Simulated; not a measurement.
SiMo: orthorhombic, a = 3.0792 Å, b = 8.9317 Å, c = 4.1473 Å, α = 90.00°, β = 90.00°, γ = 90.00°.

Q: Give the spacings of the planes (322) and (110) and the angle between them.

A: d(322) = 0.901 Å, d(110) = 2.911 Å, angle between normals 26.4°; both lie in the zone [-2 2 1].

Q: Give the spacings of the planes (-1 2 0) and (323) and the angle between them.

A: d(-1 2 0) = 2.535 Å, d(323) = 0.810 Å, angle between normals 123.2°; both lie in the zone [6 3 -8].

Q: Compute d for (011) and (0 -1 3) and their interplanar angle.

A: d(011) = 3.762 Å, d(0 -1 3) = 1.366 Å, angle between normals 33.7°; both lie in the zone [100].

Cell and atoms are relaxed ones (PBE, not spin-polarised, no dispersion term). These elements were put into this structure type; it need not be a real phase. Worked out with spglib and pymatgen to 0.01 Å.
